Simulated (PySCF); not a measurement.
Gas-phase reaction: 2 BCl3 + H2 → 2 BH + 3 Cl2

Energies from PySCF (xtb for GFN2), thermal terms from the rigid-rotor harmonic-oscillator model, ideal gas at 1 bar. Table values come from the NASA 1993 polynomials. † marks an energy on the PBE0/def2-TZVP geometry and frequencies; other levels use their own. CCSD(T) freezes the core. 6-31G* has spherical d functions here. All species are closed-shell singlets. B3LYP is the form with VWN-RPA correlation. CCSD(T) isn't extrapolated to the basis-set limit. The table's entry may be an old estimate for BH (not checked at source).

```
level                ΔH°(298 K), kJ
-------------------  --------------
table                        1691.2
B3LYP/6-31G*             (withheld)
B3LYP/def2-TZVP†             1680.7
BLYP/def2-TZVP†          (withheld)
CCSD(T)/def2-TZVPP†          1691.1
GFN2-xTB                     1448.4
HF/6-31G*                (withheld)
PBE0/def2-QZVP†              1745.6
PBE0/def2-SVP†           (withheld)
PBE0/def2-TZVP               1756.6
r2SCAN/def2-TZVP†            1807.3
ωB97X-V/def2-TZVP†           1730.9
```

Q: What belongs in the gaps?

A: 
- B3LYP/6-31G*, ΔH°(298 K), kJ: 1754.8
- BLYP/def2-TZVP†, ΔH°(298 K), kJ: 1641.0
- HF/6-31G*, ΔH°(298 K), kJ: 1714.8
- PBE0/def2-SVP†, ΔH°(298 K), kJ: 1881.1
